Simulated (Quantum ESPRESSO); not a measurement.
```yaml
crystal:
  lattice:
    - [0.00000, 4.77325, 4.91789]
    - [4.77325, 0.00000, 4.91789]
    - [4.77325, 4.77325, 0.00000]
  atoms:
    - { symbol: K, position: [0.50000, 0.50000, 0.50000] }
    - { symbol: Cs, position: [0.75000, 0.75000, 0.75000] }
    - { symbol: Cs, position: [0.25000, 0.25000, 0.25000] }
    - { symbol: Sb, position: [0.00000, 0.00000, 0.00000] }
    - { symbol: F, position: [0.76885, 0.23115, 0.23115] }
    - { symbol: F, position: [0.23115, 0.76885, 0.76885] }
    - { symbol: F, position: [0.23115, 0.76885, 0.23115] }
    - { symbol: F, position: [0.76885, 0.23115, 0.76885] }
    - { symbol: F, position: [0.22748, 0.22748, 0.77252] }
    - { symbol: F, position: [0.77252, 0.77252, 0.22748] }
```
The cell was made here from a computed Materials Project entry: strained by +2 % along the cube axis and by -1 % across it, atoms relaxed (PBE without dispersion, pw.x of a modified build of Quantum ESPRESSO, symmetry kept). The parent is Cs2KSbF6 in Fm-3m; whether this form has been observed was not checked. Stability against distortions was not tested.

A lattice sum over point charges, one formal value an element (Cs +1, K +1, Sb +3, F -1), with no Sternheimer factor, costs far less than a self-consistent run. Taken along the main axis of each site's self-consistent tensor, it gives:

| site | V along that axis, point charges (a.u.) |
|---|---|
| K (atom 1) | 0.004 |
| Sb (atom 4) | 0.003 |
| F1 (atoms 5, 6, 7, 8) | 0.072 |
| F2 (atoms 9, 10) | 0.066 |

Problem. How do the values of the PAW reconstruction of the field gradient on a scalar-relativistic PBE ground state (Quantum ESPRESSO, JTH datasets) compare?

Solution. 
```json
[
 {"site": "K", "Vzz, PAW (a.u.)": "0.116", "PAW over point charges": "29"},
 {"site": "Sb", "Vzz, PAW (a.u.)": "0.157", "PAW over point charges": "–"},
 {"site": "F1", "Vzz, PAW (a.u.)": "0.496", "PAW over point charges": "6.8"},
 {"site": "F2", "Vzz, PAW (a.u.)": "0.525", "PAW over point charges": "8.0"}
]
```
  Cores are frozen. Against all-electron runs on small test molecules, this scheme's |Vzz| missed by +10 % on K, −6 to +4 % (−29 % in KF) on F. Sb had no test against all-electron runs. Spin–orbit coupling is left out, a limit on Sb.
